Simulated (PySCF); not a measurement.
C4H9O2, charge +1, singlet, geometry from GFN2-xTB; HF/cc-pVDZ in PySCF.

Input for PySCF:
```python
from pyscf import gto, scf

mol = gto.Mole()
mol.atom = '''
    C    -2.31843446    0.28439771    1.24196440
    C    -1.45010950   -0.12525503    0.07544291
    O    -0.05452132   -0.21006140    0.51966858
    C     1.07534686   -0.01470810   -0.63901067
    C     2.36925533   -0.15519508    0.00078978
    O     0.63097104    0.15746769   -1.68995539
    H    -2.23875717   -0.42724773    2.06031546
    H    -3.35538710    0.30505176    0.91865559
    H    -2.06286145    1.28119227    1.59772560
    H    -1.70409230   -1.12088312   -0.29252617
    H    -1.51385846    0.58976437   -0.75023359
    H     0.07317367    0.40909603    1.26785919
    H     2.38272608   -0.99973253    0.68982188
    H     3.12762669   -0.29607056   -0.76999241
    H     2.62348295    0.74414236    0.56555022
'''
mol.basis = 'cc-pvdz'
mol.charge = 1
mol.verbose = 4
mol.build()

mf = scf.RHF(mol)
mf.kernel()
```

Problem. Write the output that PySCF gives for this input, abridged.

Solution. 
```
PySCF version 2.14.0

[INPUT] verbose = 4
[INPUT] num. atoms = 15
[INPUT] num. electrons = 48
[INPUT] charge = 1
[INPUT] spin (= nelec alpha-beta = 2S) = 0
[INPUT] symmetry False subgroup None
[INPUT] Mole.unit = angstrom
[INPUT] Symbol           X                Y                Z      unit          X                Y                Z       unit  Magmom
[INPUT]  1 C     -2.318434460000   0.284397710000   1.241964400000 AA   -4.381206167154   0.537433782353   2.346972572460 Bohr   0.0
[INPUT]  2 C     -1.450109500000  -0.125255030000   0.075442910000 AA   -2.740309805630  -0.236697702424   0.142566437940 Bohr   0.0
[INPUT]  3 O     -0.054521320000  -0.210061400000   0.519668580000 AA   -0.103030362750  -0.396958515343   0.982031291742 Bohr   0.0
[INPUT]  4 C      1.075346860000  -0.014708100000  -0.639010670000 AA    2.032111054311  -0.027794280813  -1.207555156975 Bohr   0.0
[INPUT]  5 C      2.369255330000  -0.155195080000   0.000789780000 AA    4.477243692866  -0.293276197080   0.001492467899 Bohr   0.0
[INPUT]  6 O      0.630971040000   0.157467690000  -1.689955390000 AA    1.192362458132   0.297570807568  -3.193552849833 Bohr   0.0
[INPUT]  7 H     -2.238757170000  -0.427247730000   2.060315460000 AA   -4.230637910706  -0.807381197042   3.893431949607 Bohr   0.0
[INPUT]  8 H     -3.355387100000   0.305051760000   0.918655590000 AA   -6.340762660899   0.576464280217   1.736007467901 Bohr   0.0
[INPUT]  9 H     -2.062861450000   1.281192270000   1.597725600000 AA   -3.898243173423   2.421102503210   3.019263806206 Bohr   0.0
[INPUT] 10 H     -1.704092300000  -1.120883120000  -0.292526170000 AA   -3.220267737980  -2.118162114448  -0.552794345568 Bohr   0.0
[INPUT] 11 H     -1.513858460000   0.589764370000  -0.750233590000 AA   -2.860777880756   1.114493137327  -1.417736014549 Bohr   0.0
[INPUT] 12 H      0.073173670000   0.409096030000   1.267859190000 AA    0.138278195829   0.773079455347   2.395906633613 Bohr   0.0
[INPUT] 13 H      2.382726080000  -0.999732530000   0.689821880000 AA    4.502699721059  -1.889220679519   1.303574427933 Bohr   0.0
[INPUT] 14 H      3.127626690000  -0.296070560000  -0.769992410000 AA    5.910357863980  -0.559492271947  -1.455074772894 Bohr   0.0
[INPUT] 15 H      2.623482950000   0.744142360000   0.565550220000 AA    4.957664267966   1.406225258087   1.068735025488 Bohr   0.0

nuclear repulsion = 250.358352596337
number of shells = 57
number of NR pGTOs = 219
number of NR cGTOs = 129
basis = cc-pvdz
ecp = {}

******** <class 'pyscf.scf.hf.RHF'> ********
method = RHF
initial guess = minao
damping factor = 0
level_shift factor = 0
DIIS = <class 'pyscf.scf.diis.CDIIS'>
diis_start_cycle = 1
diis_space = 8
diis_damp = 0
SCF conv_tol = 1e-09
SCF conv_tol_grad = None
SCF max_cycles = 50
direct_scf = True
direct_scf_tol = 1e-13
Set gradient conv threshold to 3.16228e-05
Initial guess from minao.
init E= -307.529294918635
  HOMO = -0.356466009775563  LUMO = 0.0450028039664661  gap/eV = 10.92452
cycle= 1 E= -305.992439491621  delta_E= 1.54  |g|= 0.866  |ddm|= 3.29
  HOMO = -0.674802597618299  LUMO = -0.140503122498785  gap/eV = 14.53903
cycle= 2 E= -306.104901057523  delta_E= -0.112  |g|= 0.67  |ddm|= 1.06
  HOMO = -0.683018182668142  LUMO = -0.0830082548915088  gap/eV = 16.32710
cycle= 3 E= -306.188026946952  delta_E= -0.0831  |g|= 0.104  |ddm|= 0.435
  HOMO = -0.672851710296659  LUMO = -0.0558360298047194  gap/eV = 16.78985
cycle= 4 E= -306.190994004992  delta_E= -0.00297  |g|= 0.0343  |ddm|= 0.0974
  HOMO = -0.675875261482817  LUMO = -0.0580764598264785  gap/eV = 16.81116
cycle= 5 E= -306.191440972662  delta_E= -0.000447  |g|= 0.0119  |ddm|= 0.0407
  HOMO = -0.676637688203801  LUMO = -0.0585003425899226  gap/eV = 16.82037
cycle= 6 E= -306.19151822029  delta_E= -7.72e-05  |g|= 0.00602  |ddm|= 0.0154
  HOMO = -0.676526278751053  LUMO = -0.0577076981006188  gap/eV = 16.83891
cycle= 7 E= -306.191549670216  delta_E= -3.14e-05  |g|= 0.00222  |ddm|= 0.0128
  HOMO = -0.676734744039975  LUMO = -0.0575191583448471  gap/eV = 16.84971
cycle= 8 E= -306.191553855896  delta_E= -4.19e-06  |g|= 0.000534  |ddm|= 0.00535
  HOMO = -0.676678665497912  LUMO = -0.0575275020783463  gap/eV = 16.84796
cycle= 9 E= -306.191554073616  delta_E= -2.18e-07  |g|= 0.000143  |ddm|= 0.00124
  HOMO = -0.676690888930418  LUMO = -0.0575123527398138  gap/eV = 16.84871
cycle= 10 E= -306.191554084938  delta_E= -1.13e-08  |g|= 3.61e-05  |ddm|= 0.000256
  HOMO = -0.676688962446448  LUMO = -0.0575211086785261  gap/eV = 16.84842
cycle= 11 E= -306.191554085711  delta_E= -7.73e-10  |g|= 9.1e-06  |ddm|= 7.2e-05
  HOMO = -0.676689514998104  LUMO = -0.0575198890941673  gap/eV = 16.84846
Extra cycle  E= -306.191554085752  delta_E= -4.06e-11  |g|= 3.94e-06  |ddm|= 1.24e-05
converged SCF energy = -306.191554085752
```
